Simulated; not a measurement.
Starting geometry of a relaxation: C2B3, start arrangement: linear chain, atoms in the order C-B-C-B-B.

```xyz
5

C      0.0000     0.0000    -3.1809
B      0.0000     0.0000    -1.5905
C      0.0000     0.0000     0.0000
B      0.0000     0.0000     1.5905
B      0.0000     0.0000     3.1809
```
Charge 0, spin multiplicity 2.

Problem. What does the optimisation end at, by PBE0-D3(BJ)/def2-TZVP, unrestricted as run?

Solution. After 6 energy evaluations the energy has fallen by 38.4 kcal/mol and the network of the start is kept, and the end is a linear chain C–B–C–B–B. The end point (C∞v): minimum.

Final geometry:
Bond lengths (Å): C1–B2 1.455, B2–C3 1.414, C3–B4 1.369, B4–B5 1.541; angles (°): C1–B2–C3 180.0, B2–C3–B4 180.0, C3–B4–B5 180.0.

Another start of this set ends 78.7 kcal/mol lower at this level (planar, 7 bonds (1 B with 2 neighbours, 1 B with 3 neighbours, 1 B with 4 neighbours, 1 C with 2 neighbours, 1 C with 3 neighbours); Cs). <S²> is 1.98 against 0.75 for a pure state, so the energy is that of a mixture of spin states. The multiplicity was held at 2; other spin states were not compared, and one may lie lower. Bonds are judged by distance (1.2 times the sum of covalent radii, 1.32 for bridging hydrogen, 1.5 where pieces are held stiffly; atoms across a flat four-ring of two O, N, S or halogen bridges, and doubly bridged s-block atoms, are not joined).
